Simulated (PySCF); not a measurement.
Gas-phase reaction: 3 C4H6 (butadiene) = C3H6 (propylene) + 3 C3H4 (propyne)

Energies from PySCF, thermal terms from the rigid-rotor harmonic-oscillator model, ideal gas at 1 bar. Table values come from the NASA 1993 polynomials. † marks an energy on the PBE0/def2-TZVP geometry and frequencies; other levels use their own. MP2 freezes the core. All species are closed-shell singlets. MP2 isn't extrapolated to the basis-set limit.

Levels: a) MP2/def2-SVP†; b) BLYP/def2-TZVP†; c) LDA/def2-TZVP†; d) PBE/def2-SVP.

Task: Order the levels by the distance of their ΔH°(298 K) from the table for this reaction, closest first.

Result: b (-3 kJ), a (-20 kJ), d (+47 kJ), c (+64 kJ)

The table gives 243 kJ. The order holds for this reaction alone, and for the 1993 entries, some of which have been revised since.
